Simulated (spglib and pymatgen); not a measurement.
Space group Pnma (No. 62); a = 7.6197 Å, b = 5.8157 Å, c = 10.2998 Å, α = 90.00°, β = 90.00°, γ = 90.00°

```json
[
 {"atom": "K", "site": "4c", "symmetry": ".m.", "x": "0.1618", "y": "0.2500", "z": "0.0862"},
 {"atom": "K", "site": "4c", "symmetry": ".m.", "x": "0.0127", "y": "0.7500", "z": "0.3038"},
 {"atom": "Mn", "site": "4c", "symmetry": ".m.", "x": "0.2291", "y": "0.2500", "z": "0.4204"},
 {"atom": "O", "site": "4c", "symmetry": ".m.", "x": "0.0140", "y": "0.2500", "z": "0.4192"},
 {"atom": "O", "site": "4c", "symmetry": ".m.", "x": "0.2004", "y": "0.7500", "z": "0.0719"},
 {"atom": "O", "site": "8d", "symmetry": "1", "x": "0.3070", "y": "0.0213", "z": "0.3463"}
]
```

Question: Describe the stacking of atomic layers parallel to (010) and the surface mesh of an ideal cut.

Answer: Surface mesh 7.620 Å × 10.300 Å, angle 90.0°, area 78.48 Å². The stacking repeats (up to a lateral shift) every 5.816 Å. Layers (atoms within 0.1 Å grouped), per mesh:

| layer | height (Å) | atoms | gap to next (Å) |
|---|---|---|---|
| 1 | 0.00 | K4 Mn2 O4 | 1.33 |
| 2 | 1.33 | O2 | 0.25 |
| 3 | 1.58 | O2 | 1.33 |
| 4 | 2.91 | K4 Mn2 O4 | 1.33 |
| 5 | 4.24 | O2 | 0.25 |
| 6 | 4.49 | O2 | 1.33 |

Coordinates from mp-504636 of the Materials Project (computed, not measured). By spglib and pymatgen, symprec 0.01 Å.
